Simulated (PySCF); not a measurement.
C2H2, SMILES C=[C] (PBE0/def2-SVP optimised geometry):

```
4

C     -0.221     0.083     0.000
C     -0.877    -1.039     0.000
H      0.877     0.083     0.000
H     -0.760     1.039     0.000
```

Calculation: PySCF with PBE0/def2-TZVP.

Problem. What are the frontier orbital energies and the dipole moment?

Solution. HOMO-2 -13.23 eV, HOMO-1 -8.59 eV, HOMO -8.54 eV, LUMO -2.75 eV, LUMO+1 0.20 eV; dipole moment 2.49 D.

On the same geometry PySCF with PBE/def2-TZVP gives HOMO-2 -11.75 eV, HOMO-1 -7.37 eV, HOMO -6.94 eV, LUMO -4.00 eV, LUMO+1 -0.88 eV; dipole moment 2.55 D.

Meta-Löwdin charges at PBE0/def2-TZVP: C1 -0.36, C2 -0.02, H3 0.19, H4 0.19.
